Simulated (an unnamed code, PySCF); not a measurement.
C₂H₆BrFO₂Si (SMILES CCO[Si](O)(F)Br), singlet, geometry from GFN2-xTB. Base run: PySCF with CASSCF(6,5)/STO-3G.

The PySCF input:
```python
from pyscf import gto, scf, mcscf
import numpy

mol = gto.Mole()
mol.atom = '''
    C    -3.02799581   -1.46092694    1.27050486
    C    -1.97227597   -0.37569746    1.16364215
    O    -0.73427719   -0.96418090    0.83136091
    Si    0.63781722   -0.28382992    0.37974012
    O     1.71193196   -1.40372382   -0.00137796
    F     1.19574408    0.65486949    1.55301391
    Br    0.41795523    0.99737860   -1.35557625
    H    -3.98366132   -1.01498084    1.52956871
    H    -3.12383435   -1.98176378    0.32125494
    H    -2.75048741   -2.18025828    2.03683489
    H    -1.86310933    0.15632922    2.11483566
    H    -2.24620078    0.35067591    0.39009365
    H     1.82811450   -2.19547520    0.51434833
'''
mol.basis = 'sto-3g'
mol.verbose = 4
mol.build()

mf = scf.RHF(mol)
mf.kernel()
mc = mcscf.CASSCF(mf, 5, 6)
mc.fix_spin_(ss=0.0)
mc.kernel()
occ = numpy.linalg.eigvalsh(mc.fcisolver.make_rdm1(mc.ci, mc.ncas, mc.nelecas))[::-1]
ss = mc.fcisolver.spin_square(mc.ci, mc.ncas, mc.nelecas)[0]
print('natural occupations', occ.round(4), ' <S^2>', round(ss, 4))
```

Programs used: unnamed code, PySCF; a row that names a program was run with it.

The base run was repeated with changes; each row names its change, and settings that it needs were set with it.

```csv
change,ΔE vs base (mEh),natural occupations,<S^2> of the state
base,0.000,2.00 1.98 1.98 0.02 0.02,0.00
"active space = 10 electrons, 8 orbitals",-9.602,2.00 1.99 1.99 1.98 1.97 0.03 0.02 0.02,0.00
start = MP2 natural orbitals,1.939,2.00 1.98 1.98 0.02 0.02,0.00
"code = unnamed; correction = SC-NEVPT2, all electrons",-190.7,-,-
orbitals = fixed (CASCI); correction = SC-NEVPT2,-183.7,2.00 2.00 2.00 0.00 0.00,0.00
correction = SC-NEVPT2,-187.8,2.00 1.98 1.98 0.02 0.02,0.00
conv_tol = 1e-5,0.000,2.00 1.98 1.98 0.02 0.02,0.00
solver = newton,0.000,2.00 1.98 1.98 0.02 0.02,0.00
fix_spin_ = off,0.000,2.00 1.98 1.98 0.02 0.02,0.00
"active space = 4 electrons, 3 orbitals",29.287,2.00 1.99 0.01,0.00
"active space = 4 electrons, 5 orbitals",17.826,1.99 1.98 0.02 0.01 0.00,0.00
```

Active orbitals are taken around the Fermi level unless the row says otherwise; CASSCF can end in different local minima, and two programs can end on different orbitals. State-averaged rows give the lowest state.

The unnamed code warned in this series: other orbitals give a lower active-space energy.
